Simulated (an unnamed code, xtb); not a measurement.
One start relaxed at several levels (xtb for GFN2-xTB, else the unnamed code in def2-TZVP; the unnamed code runs unrestricted): [Ga(Me)2(NH2)]+ (intended: bonds 2 C–Ga, 6 C–H, 1 Ga–N, 2 H–N), positions of Ga1 and N10 exchanged.

```xyz
12

Ga     0.7219     1.8057    -0.2397
C      1.3819    -1.3091     0.5432
H      2.1199    -1.4873    -0.2414
H      0.8785    -2.2544     0.7554
H      1.9217    -0.9983     1.4400
C     -1.9528    -0.1009    -0.2965
H     -2.1793    -0.1456    -1.3646
H     -2.5036     0.7428     0.1263
H     -2.3202    -1.0220     0.1628
N      0.0485     0.1219    -0.0102
H      0.1820     2.6105    -0.5246
H      1.7014     2.0366    -0.3508
```
Charge +1, spin multiplicity 2.

Bonds are judged by distance (1.2 times the sum of covalent radii, 1.32 for bridging hydrogen, 1.5 where pieces are held stiffly; atoms across a flat four-ring of two O, N, S or halogen bridges, and doubly bridged s-block atoms, are not joined).

The multiplicity alone is fixed; the levels may sit in different spatial states.

| level | first stationary point | lowering from it (kcal/mol) | final structure | point group | C–N bonds (Å) | Ga–N bonds (Å) | C–H bonds (Å) | lowest mode (cm⁻¹) | rough cost (core-s, shared machine) |
|---|---|---|---|---|---|---|---|---|---|
| GFN2-xTB | minimum | 0.0 | lost Ga–C, Ga–C, N–H, N–H; formed Ga–H, Ga–H, C–N, C–N (bonds: 6 C–H, 2 C–N, 2 Ga–H, 1 Ga–N) | C2 | 1.407 | 2.034 | 1.097 to 1.103 | 42 | - |
| PBE | minimum | 0.0 | lost Ga–C, Ga–C, N–H, N–H; formed Ga–H, Ga–H, C–N, C–N (bonds: 6 C–H, 2 C–N, 2 Ga–H, 1 Ga–N) | C2 | 1.436 | 2.032 | 1.096 to 1.112 | 70 | 700 |
| PBE0 | minimum | 0.0 | lost Ga–C, Ga–C, N–H, N–H; formed Ga–H, Ga–H, C–N, C–N (bonds: 6 C–H, 2 C–N, 2 Ga–H, 1 Ga–N) | C2 | 1.430 | 2.016 | 1.089 to 1.102 | 76 | 1000 |

GFN2-xTB: The intended structure (bonds 2 C–Ga, 6 C–H, 1 Ga–N, 2 H–N) lies 10.1 kcal/mol higher at this level.
GFN2-xTB: This xTB method has no spin polarisation; the multiplicity only sets the occupations.
PBE: Another start of this set ends 25.9 kcal/mol lower at this level (bonds 2 C–Ga, 5 C–H, 1 Ga–N, 3 H–N; Cs).
PBE: At the end point <S²> = 0.75.
PBE0: Another start of this set ends 27.3 kcal/mol lower at this level (bonds 2 C–Ga, 5 C–H, 1 Ga–N, 3 H–N; Cs).
PBE0: At the end point <S²> = 0.76.
